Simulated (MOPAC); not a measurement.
Input file for MOPAC: PM7 on HMoO (SMILES [OH][Mo]), 2S+1 = 2, a spin state set in the input, which need not be the lowest.

```
PM7 1SCF PRECISE CHARGE=0 UHF MS=0.5 THREADS=1
HMoO

Mo    -0.96298918 1    -0.68228835 1    -0.83717453 1
O      0.41940359 1    -0.10641806 1     0.28400562 1
H      0.51041687 1     0.83607801 1     0.48284929 1
```

Program output:

```
*******************************************************************************
 **                                                                           **
 **                              MOPAC v23.2.5                                **
 **                                                                           **
 *******************************************************************************
 ** MOPAC's Digital Object Identifier: https://doi.org/10.5281/zenodo.6511958 **
 **                                                                           **
 ** Please cite the open-source release paper for use of this MOPAC version:  **
 ** J. E. Moussa and J. J. P. Stewart (2026)                                  **
 ** MOPAC: An open-source semiempirical molecular orbital program             **
 ** J. Open Source Softw., 11(119), 8025, https://doi.org/10.21105/joss.08025 **
 *******************************************************************************

                              PM7 CALCULATION RESULTS

 *******************************************************************************
 *  PM7        - The PM7 Hamiltonian to be used
 *  UHF        - UNRESTRICTED HARTREE-FOCK CALCULATION
 *
 *
 *
 *                 CHARGE ON SYSTEM = 0
 *
 *
 *
 *  MS=        - IN MECI, MAGNETIC COMPONENT OF SPIN =  0.5
 *  PRECISE    - TIGHTER CRITERIA TO BE USED
 *  1SCF       - DO 1 SCF AND THEN STOP
 *  THREADS=1  - MULTI-THREADING NOT USED
 *  T=         - A TIME OF 172800.0 SECONDS REQUESTED
 *  DUMP=N     - RESTART FILE WRITTEN EVERY 7200.0 SECONDS REQUESTED
 *******************************************************************************
PM7 1SCF PRECISE CHARGE=0 UHF MS=0.5 THREADS=1
 HMoO

   ATOM   CHEMICAL          X               Y               Z
  NUMBER   SYMBOL      (ANGSTROMS)     (ANGSTROMS)     (ANGSTROMS)

     1      Mo         -0.96298918  *  -0.68228835  *  -0.83717453  *
     2       O          0.41940359  *  -0.10641806  *   0.28400562  *
     3       H          0.51041687  *   0.83607801  *   0.48284929  *



          CARTESIAN COORDINATES

    NO.       ATOM           X           Y           Z

     1        Mo         -0.9630     -0.6823     -0.8372
     2         O          0.4194     -0.1064      0.2840
     3         H          0.5104      0.8361      0.4828

 General Reference for PM7:
 "Optimization of Parameters for Semiempirical Methods VI: More Modifications to the
 NDDO Approximations and Re-optimization of Parameters", J. J. P. Stewart, J. Mol. Mod., 1:32, 19 (2013)
 https://link.springer.com/article/10.1007/s00894-012-1667-x

           Empirical Formula: H O Mo  =     3 atoms



      MOLECULAR POINT GROUP   :   Cs


          UHF CALCULATION, NO. OF ALPHA ELECTRONS =    7
                           NO. OF BETA  ELECTRONS =    6


 ALL CONVERGERS ARE NOW FORCED ON
 SHIFT=10, PULAY ON, CAMP-KING ON
 AND ITERATION COUNTER RESET



 -------------------------------------------------------------------------------
 PM7 1SCF PRECISE CHARGE=0 UHF MS=0.5 THREADS=1
 HMoO



     1SCF WAS SPECIFIED, SO BFGS WAS NOT USED
     SCF FIELD WAS ACHIEVED


                              PM7 CALCULATION
                                                       MOPAC v23.2.5 Linux




          FINAL HEAT OF FORMATION =         83.48712 KCAL/MOL =     349.31013 KJ/MOL


          COSMO AREA              =         91.45 SQUARE ANGSTROMS
          COSMO VOLUME            =         79.91 CUBIC ANGSTROMS

          IONIZATION POTENTIAL    =          7.284051 EV
          ALPHA SOMO LUMO (EV)    =         -7.690  2.474
          BETA  SOMO LUMO (EV)    =         -7.284  2.454
          NO. OF ALPHA ELECTRONS  =          7
          NO. OF BETA  ELECTRONS  =          6
          MOLECULAR WEIGHT        =        112.9473         POINT GROUP:  Cs

          MOLECULAR DIMENSIONS (Angstroms)

            Atom       Atom       Distance
            H     3   Mo     1     2.49376
            O     2    H     3     0.63167
            O     2   Mo     1     0.00000


          SCF CALCULATIONS        =          1





   ATOM   CHEMICAL          X               Y               Z
  NUMBER   SYMBOL      (ANGSTROMS)     (ANGSTROMS)     (ANGSTROMS)

     1      Mo         -0.96298918  *  -0.68228835  *  -0.83717453  *
     2       O          0.41940359  *  -0.10641806  *   0.28400562  *
     3       H          0.51041687  *   0.83607801  *   0.48284929  *

                             CARTESIAN COORDINATES

   1   Mo       -0.962989180    -0.682288350    -0.837174530
   2    O        0.419403590    -0.106418060     0.284005620
   3    H        0.510416870     0.836078010     0.482849290


           Empirical Formula: H O Mo  =     3 atoms



      MOLECULAR POINT GROUP   :   Cs


          ALPHA EIGENVALUES
 -27.99952 -17.10671 -13.27524 -12.90247  -8.53820  -8.20638  -7.68987   2.47449
   2.85956   4.53807   6.09268  87.52542  89.24195  90.46719


           BETA EIGENVALUES
 -28.17860 -16.64170 -13.34094 -12.77279  -7.91904  -7.28405   2.45407   2.78464
   3.32521   4.84910   6.29599  88.77937  89.59773  91.39858


              NET ATOMIC CHARGES AND DIPOLE CONTRIBUTIONS

  ATOM NO.   TYPE          CHARGE      No. of ELECS.   s-Pop       p-Pop       d-Pop
    1         Mo           0.357020        5.6430     0.28992     0.00388     5.34918
    2          O          -0.696612        6.6966     1.76128     4.93533
    3          H           0.339592        0.6604     0.66041
 DIPOLE           X         Y         Z       TOTAL
 POINT-CHG.    -2.222     0.550    -1.598     2.792
 HYBRID        -0.297     0.083    -0.212     0.374
 SUM           -2.519     0.633    -1.810     3.166


          ATOMIC ORBITAL ELECTRON POPULATIONS

     Atom    s        px        py        pz      x^2-y^2     xz        z^2       yz        xy
    1 Mo   0.28992   0.00199   0.00050   0.00139   1.06173   0.93919   1.07640   1.17076   1.10111
    2  O   1.76128   1.76452   1.39761   1.77320
    3  H   0.66041


                    (SZ)    =    0.500000
                    (S**2)  =    2.158751


          ATOMIC ORBITAL SPIN POPULATIONS

    Atom   Total    s     px     py     pz   x^2-y^2  xz     z^2    yz     xy
         Atomic
    1 Mo  0.9964  0.017 -0.000  0.000 -0.000  0.400 -0.083 -0.495  0.729  0.428
    2  O -0.0396  0.002 -0.028  0.005 -0.018
    3  H  0.0432  0.043

 **********************
 *                    *
 * JOB ENDED NORMALLY *
 *                    *
 **********************




 == MOPAC DONE ==
```

The run finished. Its determinant has ⟨S²⟩ = 2.16, a mixture of spin states.

Cost: roughly 0.5 core-seconds.
